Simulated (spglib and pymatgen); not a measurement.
# Ca3(SiIr)4: one structure

Space group I-43m (No. 217); a = b = c = 7.432 Å, α = β = γ = 90.00°

| atom | site | symmetry | x | y | z |
|---|---|---|---|---|---|
| Ca | 6b | -42.m | 0.0000 | 0.0000 | 0.5000 |
| Si | 8c | .3m | 0.3168 | 0.3168 | 0.3168 |
| Ir | 8c | .3m | 0.1392 | 0.1392 | 0.1392 |

### Question
List the strongest reflections for Mo Kα radiation (λ = 0.71073 Å).

### Answer
Simulated powder pattern, Mo Kα, λ = 0.71073 Å (kinematic, ideal powder, no thermal factors, no anomalous dispersion; the 30 strongest lines at most, above 1 %, up to 2θ = 45°):

| 2θ (°) | I/Imax (%) | hkl |
|---|---|---|
| 7.76 | 99 | (110) |
| 10.98 | 1.9 | (200) |
| 13.45 | 100 | (211) |
| 15.55 | 9.6 | (220) |
| 17.39 | 92 | (310) |
| 19.07 | 44 | (222) |
| 20.61 | 45 | (321) |
| 22.05 | 18 | (400) |
| 23.41 | 51 | (330)+(411) |
| 24.70 | 8.7 | (420) |
| 25.92 | 8.9 | (332) |
| 27.10 | 5.0 | (422) |
| 28.22 | 31 | (431)+(510) |
| 30.37 | 39 | (521) |
| 31.39 | 21 | (440) |
| 32.38 | 22 | (433)+(530) |
| 33.35 | 4.9 | (600)+(442) |
| 34.29 | 25 | (532)+(611) |
| 36.11 | 3.0 | (541) |
| 36.99 | 20 | (622) |
| 37.85 | 10 | (631) |
| 38.69 | 3.3 | (444) |
| 39.52 | 12 | (710)+(543) |
| 40.34 | 2.3 | (640) |
| 41.14 | 19 | (552)+(633) |
| 41.93 | 5.7 | (642) |
| 42.71 | 12 | (730) |
| 44.24 | 12 | (651)+(732) |
| 44.98 | 1.8 | (800) |

Structure: Materials Project mp-11176, relaxed with DFT. (spglib and pymatgen; tolerance 0.01 Å.)
